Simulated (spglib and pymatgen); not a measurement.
Space group Fd-3m, origin choice 1 (No. 227); a = b = c = 7.771 Å, α = β = γ = 90.00°

```json
[
 {"atom": "Eu", "site": "8a", "symmetry": "-43m", "x": "0.0000", "y": "0.0000", "z": "0.0000"},
 {"atom": "Pd", "site": "16d", "symmetry": ".-3m", "x": "0.6250", "y": "0.6250", "z": "0.6250"}
]
```

**Question.** Expand the sites to the full conventional cell.

**Answer.** 24 atoms, in fractional coordinates:

```csv
atom,x,y,z
Eu,0.0000,0.0000,0.0000
Eu,0.0000,0.5000,0.5000
Eu,0.2500,0.2500,0.2500
Eu,0.2500,0.7500,0.7500
Eu,0.5000,0.0000,0.5000
Eu,0.5000,0.5000,0.0000
Eu,0.7500,0.2500,0.7500
Eu,0.7500,0.7500,0.2500
Pd,0.1250,0.1250,0.6250
Pd,0.1250,0.3750,0.8750
Pd,0.1250,0.6250,0.1250
Pd,0.1250,0.8750,0.3750
Pd,0.3750,0.1250,0.8750
Pd,0.3750,0.3750,0.6250
Pd,0.3750,0.6250,0.3750
Pd,0.3750,0.8750,0.1250
Pd,0.6250,0.1250,0.1250
Pd,0.6250,0.3750,0.3750
Pd,0.6250,0.6250,0.6250
Pd,0.6250,0.8750,0.8750
Pd,0.8750,0.1250,0.3750
Pd,0.8750,0.3750,0.1250
Pd,0.8750,0.6250,0.8750
Pd,0.8750,0.8750,0.6250
```

Coordinates from mp-1854 of the Materials Project (computed, not measured). (spglib and pymatgen; tolerance 0.01 Å.)
